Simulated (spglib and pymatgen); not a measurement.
# Nd12(MnC3)5: one structure

The cell below is in an arbitrary setting: basis, origin, orientation and order of atoms are not standard.

```xyz
32
Lattice="5.3846 -9.3265 0.0000 0.0000 0.0000 5.3305 -5.3846 -9.3265 0.0000" Properties=species:S:1:pos:R:3 pbc="T T T"
C      3.4972   -11.7401     2.5779
C      0.9976   -12.3836     5.2432
C      0.3051    -4.5587     2.5779
C      0.3283    -0.9130     5.2432
C      0.9976    -2.0722     5.2432
C     -1.8875   -12.0422     2.5779
C      0.4968    -7.2279     5.2432
C      0.3051    -9.8971     2.5779
C     -2.6489    -9.0708     2.5779
C     -0.8418    -7.2279     5.2432
C      0.7348   -16.5544     5.2432
C      2.9016    -5.3701     5.2432
C      0.3283   -13.5429     5.2432
C     -2.6489    -5.3850     2.5779
C      2.9016    -9.0857     5.2432
Mn     4.7965    -8.6521     5.2432
Mn    -1.4104   -10.3367     2.5779
Mn     2.3298    -7.2279     5.2432
Mn    -0.5882   -15.1302     5.2432
Mn    -1.4104    -4.1190     2.5779
Nd     2.8591    -9.1594     2.5779
Nd    -2.8696    -8.9682     5.2432
Nd     0.5044    -9.7572     5.2432
Nd    -2.8696    -5.4876     5.2432
Nd     2.8591    -5.2964     2.5779
Nd     0.8695   -12.6056     2.5779
Nd    -0.5855    -7.2279     2.5779
Nd     0.8695    -1.8503     2.5779
Nd    -1.8659   -12.2847     5.2432
Nd     0.5044    -4.6986     5.2432
Nd     3.5187   -11.4976     5.2432
Nd     0.8199   -16.5544     2.5779
```

Question: Reduce this cell to its standard setting and name the space group.

Answer: Hexagonal, point group -6m2, Pearson symbol hP32; the primitive cell holds 32 atoms. Sites, in one of the equivalent choices of origin:

Space group P-62m (No. 189); a = 10.7693 Å, b = 10.7693 Å, c = 5.3305 Å, α = 90.00°, β = 90.00°, γ = 120.00°

```csv
atom,site,symmetry,x,y,z
Nd,3f,m2m,0.0000,0.2071,0.0000
Nd,6k,m..,0.1866,0.4578,0.5000
Nd,3f,m2m,0.0000,0.5766,0.0000
Mn,3g,m2m,0.1527,0.1527,0.5000
Mn,2c,-6..,0.3333,0.6667,0.0000
C,3g,m2m,0.3229,0.3229,0.5000
C,3g,m2m,0.8008,0.8008,0.5000
C,3g,m2m,0.4472,0.4472,0.5000
C,6j,m..,0.1976,0.4838,0.0000
```

Structure: Materials Project mp-1210168, relaxed with DFT. Analysis: spglib and pymatgen, 0.01 Å.
